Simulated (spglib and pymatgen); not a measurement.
Space group Fd-3m, origin choice 1 (No. 227); a = b = c = 7.5553 Å, α = β = γ = 90.00°

| atom | site | symmetry | x | y | z |
|---|---|---|---|---|---|
| Sc | 8b | -43m | 0.5000 | 0.5000 | 0.5000 |
| Al | 16c | .-3m | 0.1250 | 0.1250 | 0.1250 |

Task: Decompose the zone-centre vibrations into irreducible representations and say which are IR or Raman active.

Result: Point group m-3m, 6 atoms in the primitive cell, 18 modes. Γ = T2g + A2u + Eu + 3T1u + T2u. Acoustic: T1u. IR active: 2T1u. Raman active: T2g. Silent: A2u + Eu + T2u. (Labels as in phonopy's character tables, standard setting.)

Task: Can this crystal be polar, piezoelectric or chiral, and how many independent tensor components has it?

Result: 
```
Property                                                                                Value
------------------------  -------------------------------------------------------------------
Point group                                                                              m-3m
Centre of inversion                                                                       yes
Chiral (Sohncke) group                                                                     no
Spontaneous polarisation                                                            forbidden
Dielectric tensor                                       1 independent; non-zero ε11, ε22, ε33
Piezoelectric tensor                                                                 all zero
Elastic tensor            3 independent; non-zero C11, C12, C13, C22, C23, C33, C44, C55, C66
```

(Cartesian frame: a along x, b in the xy plane; Voigt indices.)

Coordinates from mp-813 of the Materials Project (computed, not measured). (spglib and pymatgen; tolerance 0.01 Å.)
